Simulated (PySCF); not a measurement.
Gas-phase reaction: 3 HCl + 5 GeHCl ⇌ 2 GeCl4 + Ge3H8

Energies from PySCF, thermal terms from the rigid-rotor harmonic-oscillator model, ideal gas at 1 bar. † marks an energy on the PBE0/def2-TZVP geometry and frequencies; other levels use their own. MP2 freezes the core. 6-31G* has spherical d functions here. All species are closed-shell singlets. B3LYP is the form with VWN-RPA correlation. Ge: all electrons, no relativistic terms. GeHCl: computed as isolated molecules; such fragments, hydroxides, amides, oligomers or adducts are transient or little studied in the gas. MP2 isn't extrapolated to the basis-set limit; its ΔH°(298 K) is -901.4 kJ in def2-SVP and -915.7 kJ in def2-TZVPP. The harmonic model lacks anharmonicity and excited electronic states, which grow with temperature; levels with a mode under 35 cm⁻¹ are left out. Internal rotation in Ge3H8 is treated as a harmonic vibration of one conformer, which makes the entropy rough.

ΔH° and ΔS° at 298 K: B3LYP/6-31G* -649 kJ, -794 J/K; B3LYP/def2-TZVP† -641 kJ, -798 J/K; M06-2X/def2-TZVP† -806 kJ, -798 J/K; MP2/def2-SVP† -901 kJ, -798 J/K; MP2/def2-TZVPP† -916 kJ, -798 J/K; PBE/def2-SVP -763 kJ, -790 J/K.

Question: With the heat capacities included, give log10 K (1 bar) at 500, 1000, 1600, 2000, 2500 K from B3LYP/6-31G*, B3LYP/def2-TZVP†, M06-2X/def2-TZVP†, MP2/def2-SVP†, MP2/def2-TZVPP†, PBE/def2-SVP.

Answer: 
```json
[
 {"T (K)": "500", "B3LYP/6-31G*": "26.5", "B3LYP/def2-TZVP†": "25.5", "M06-2X/def2-TZVP†": "42.7", "MP2/def2-SVP†": "52.7", "MP2/def2-TZVPP†": "54.2", "PBE/def2-SVP": "38.6"},
 {"T (K)": "1000", "B3LYP/6-31G*": "-6.5", "B3LYP/def2-TZVP†": "-7.1", "M06-2X/def2-TZVP†": "1.5", "MP2/def2-SVP†": "6.5", "MP2/def2-TZVPP†": "7.2", "PBE/def2-SVP": "-0.3"},
 {"T (K)": "1600", "B3LYP/6-31G*": "-18.2", "B3LYP/def2-TZVP†": "-18.6", "M06-2X/def2-TZVP†": "-13.2", "MP2/def2-SVP†": "-10.1", "MP2/def2-TZVPP†": "-9.7", "PBE/def2-SVP": "-14.2"},
 {"T (K)": "2000", "B3LYP/6-31G*": "-21.8", "B3LYP/def2-TZVP†": "-22.2", "M06-2X/def2-TZVP†": "-17.9", "MP2/def2-SVP†": "-15.4", "MP2/def2-TZVPP†": "-15.1", "PBE/def2-SVP": "-18.6"},
 {"T (K)": "2500", "B3LYP/6-31G*": "-24.6", "B3LYP/def2-TZVP†": "-24.9", "M06-2X/def2-TZVP†": "-21.5", "MP2/def2-SVP†": "-19.5", "MP2/def2-TZVPP†": "-19.2", "PBE/def2-SVP": "-21.9"}
]
```
